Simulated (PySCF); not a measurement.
Gas-phase reaction: GaH3.NH3 + 2 CN + Ga2H6 → Ga(CH3)2NH2 + 2 GaNH2

Computed with PySCF and rigid-rotor harmonic-oscillator thermochemistry at 1 bar. † marks an energy on the PBE0/def2-TZVP geometry and frequencies. Open shells (unrestricted): CN (multiplicity 2); the rest are closed-shell singlets. Ga: all electrons, no relativistic terms. Adducts (GaH3.NH3) have no counterpoise correction, and HF, PBE, BLYP, B3LYP and PBE0 lack dispersion. Methyl groups turn as free rotors in Ga(CH3)2NH2. GaH3.NH3, Ga2H6, Ga(CH3)2NH2, GaNH2: computed as isolated molecules; such fragments, hydroxides, amides, oligomers or adducts are transient or little studied in the gas. The harmonic model lacks anharmonicity and excited electronic states, which grow with temperature; levels with a mode under 35 cm⁻¹ are left out. Soft modes under 120 cm⁻¹ make the harmonic entropy rough for GaH3.NH3.

```csv
level,"ΔE electronic, kJ","ΔH°(298 K), kJ","ΔS°(298 K), J/K","ΔG°(1800 K), kJ"
BLYP/def2-TZVP†,-992,-914,-127,-653
M06-2X/def2-TZVP†,-1073,-995,-127,-735
PBE/def2-TZVP†,-1021,-943,-127,-683
LDA/def2-TZVP†,-1112,-1034,-127,-774
ωB97X-V/def2-TZVP†,-1035,-957,-127,-696
```
ΔH° is lowest at LDA/def2-TZVP† and highest at BLYP/def2-TZVP†. No reference value is set beside these.
